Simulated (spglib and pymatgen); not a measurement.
CuSe in Cmcm

Space group Cmcm (No. 63); a = 3.9106 Å, b = 7.0347 Å, c = 17.0809 Å, α = 90.00°, β = 90.00°, γ = 90.00°

```tsv
atom	site	symmetry	x	y	z
Cu	8f	m..	0.0000	0.6469	0.1125
Cu	4c	m2m	0.0000	0.4302	0.2500
Se	4c	m2m	0.0000	0.2453	0.7500
Se	8f	m..	0.0000	0.0192	0.5699
```

### Question
Expand the sites to the full conventional cell.

### Answer
24 atoms, in fractional coordinates:

| atom | x | y | z |
|---|---|---|---|
| Cu | 0.0000 | 0.3531 | 0.6125 |
| Cu | 0.0000 | 0.3531 | 0.8875 |
| Cu | 0.0000 | 0.6469 | 0.1125 |
| Cu | 0.0000 | 0.6469 | 0.3875 |
| Cu | 0.5000 | 0.1469 | 0.1125 |
| Cu | 0.5000 | 0.1469 | 0.3875 |
| Cu | 0.5000 | 0.8531 | 0.6125 |
| Cu | 0.5000 | 0.8531 | 0.8875 |
| Cu | 0.0000 | 0.4302 | 0.2500 |
| Cu | 0.0000 | 0.5698 | 0.7500 |
| Cu | 0.5000 | 0.0698 | 0.7500 |
| Cu | 0.5000 | 0.9302 | 0.2500 |
| Se | 0.0000 | 0.2453 | 0.7500 |
| Se | 0.0000 | 0.7547 | 0.2500 |
| Se | 0.5000 | 0.2547 | 0.2500 |
| Se | 0.5000 | 0.7453 | 0.7500 |
| Se | 0.0000 | 0.0192 | 0.5699 |
| Se | 0.0000 | 0.0192 | 0.9301 |
| Se | 0.0000 | 0.9808 | 0.0699 |
| Se | 0.0000 | 0.9808 | 0.4301 |
| Se | 0.5000 | 0.4808 | 0.0699 |
| Se | 0.5000 | 0.4808 | 0.4301 |
| Se | 0.5000 | 0.5192 | 0.5699 |
| Se | 0.5000 | 0.5192 | 0.9301 |

Coordinates from mp-571486 of the Materials Project (computed, not measured). Analysis: spglib and pymatgen, 0.01 Å.
